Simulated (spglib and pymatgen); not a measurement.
Total pair distribution g(r) of the ideal crystal, all pairs weighted alike, broadened by a Gaussian of σ = 0.08 Å:

```
r (Å) | g(r)
      2.3 |  0.00
      2.4 |  0.04
      2.5 | #### 0.53
      2.6 | ################## 2.31
      2.7 | ############################## 3.94
      2.8 | ######################## 3.15
      2.9 | ############## 1.78
      3.0 | ##### 0.72
      3.1 | ## 0.21
      3.2 | # 0.20
      3.3 | ### 0.43
      3.4 | ###### 0.80
      3.5 | ###### 0.83
      3.6 | ####### 0.88
      3.7 | ########### 1.40
      3.8 | ################# 2.19
      3.9 | ################# 2.26
      4.0 | ########## 1.37
      4.1 | ##### 0.61
      4.2 | ## 0.29
      4.3 | ## 0.32
      4.4 | #### 0.54
      4.5 | ###### 0.81
      4.6 | ########## 1.25
      4.7 | ############## 1.87
      4.8 | ############ 1.57
      4.9 | ##### 0.71
      5.0 | ### 0.38
      5.1 | #### 0.49
      5.2 | ##### 0.64
      5.3 | ####### 0.94
      5.4 | ######### 1.13
      5.5 | ###### 0.81
      5.6 | #### 0.54
      5.7 | ### 0.39
      5.8 | ##### 0.63
      5.9 | ######### 1.13
      6.0 | ########### 1.48
```

Task: Which structure gives this pair distribution?
A) Tm3Mg, P4/mmm (No. 123), a = b = 3.5200 Å, c = 9.2038 Å, α = β = γ = 90.00°
B) TmMg3, Pm-3m (No. 221), a = b = c = 4.6081 Å, α = β = γ = 90.00°
C) NdTm3, P6₃/mmc (No. 194), a = b = 7.1890 Å, c = 5.7346 Å, α = β = 90.00°, γ = 120.00°
D) Tm15S22, C2/m (No. 12), a = 38.5524 Å, b = 3.8509 Å, c = 11.1978 Å, α = γ = 90.00°, β = 90.92°

Result: D, Tm15S22, C2/m (No. 12), a = 38.5524 Å, b = 3.8509 Å, c = 11.1978 Å, α = γ = 90.00°, β = 90.92°

Other candidates: Tm3Mg, DFT-relaxed, Materials Project mp-1216590; TmMg3, DFT-relaxed, Materials Project mp-1187579; NdTm3, DFT-relaxed, Materials Project mp-1186332.

The structure is the DFT-relaxed one (GGA, GGA+U or r2SCAN) of Materials Project entry mp-637631. By spglib and pymatgen, symprec 0.01 Å.
